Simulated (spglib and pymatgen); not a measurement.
The cell below is in an arbitrary setting: basis, origin, orientation and order of atoms are not standard.

```xyz
12
Lattice="4.3208 -4.3208 0.0000 4.3208 0.0000 -26.1125 -2.1604 6.4811 -13.0563" Properties=species:S:1:pos:R:3 pbc="T T T"
Ga     4.2017    -0.0391   -18.4610
Ga     2.0413     2.1213   -13.1215
Ga     4.2017    -2.1995    -9.2454
Ga     2.0413    -0.0391    -9.2454
Ga     4.2017     2.1213   -30.0720
Ga     6.3621    -0.0391   -30.0720
Ga     2.0413     2.1213   -15.5704
Ga     4.2017    -0.0391   -20.9099
Ga     2.0413    -0.0391   -11.7297
Ga     4.2017    -2.1995   -11.7297
Yb    -0.1190     4.2816   -14.4031
Yb     2.0413     2.1213   -19.6283
```

**Question.** Determine the space group and list the independent atoms.

**Answer.** Tetragonal, point group 4/mmm, Pearson symbol tI24; the primitive cell holds 12 atoms. Sites, in one of the equivalent choices of origin:

Space group I4/mmm (No. 139); a = 4.3208 Å, b = 4.3208 Å, c = 26.1125 Å, α = 90.00°, β = 90.00°, γ = 90.00°

```
atom  site  symmetry       x       y       z
----  ----  --------  ------  ------  ------
Yb      4e       4mm  0.0000  0.0000  0.1500
Ga      4e       4mm  0.0000  0.0000  0.3991
Ga      8g      2mm.  0.0000  0.5000  0.0476
Ga      4e       4mm  0.0000  0.0000  0.3054
Ga      4d      -4m2  0.0000  0.5000  0.2500
```

Structure: Materials Project mp-570425, relaxed with DFT. Analysis: spglib and pymatgen, 0.01 Å.
